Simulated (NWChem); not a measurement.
System: C2H4O3Si; SMILES O=C1C[Si@H](O)O1

```xyz
10

O     -0.2667    -2.4684     0.2921
C     -0.0628    -1.3107     0.0675
C      1.2251    -0.4592     0.1039
Si     0.0633     0.9250    -0.4335
O     -0.2818     2.1986     0.5513
O     -1.0339    -0.3949    -0.3211
H      1.6764    -0.4294     1.1000
H      1.9747    -0.8240    -0.6047
H      0.1588     1.5018    -1.7856
H     -0.4708     2.0240     1.4845
```
Atoms are numbered in this order, from 1.

Program: NWChem. Pople sets run with spherical d functions. All runs use the structure optimised with B3LYP/6-31G* (spherical d). Level: B3LYP/6-31G* with SMD (1 M gas to 1 M solution), gas-phase geometry. Reactions with the solvent are ignored.

Predict the results for solvent water. Quantities: solvation free energy (kcal/mol); cavity-dispersion-structure term (kcal/mol); dipole in solution (D).


```yaml
solvation free energy (kcal/mol): -9.8
cavity-dispersion-structure term (kcal/mol): 3.9
dipole in solution (D): 4.58
```
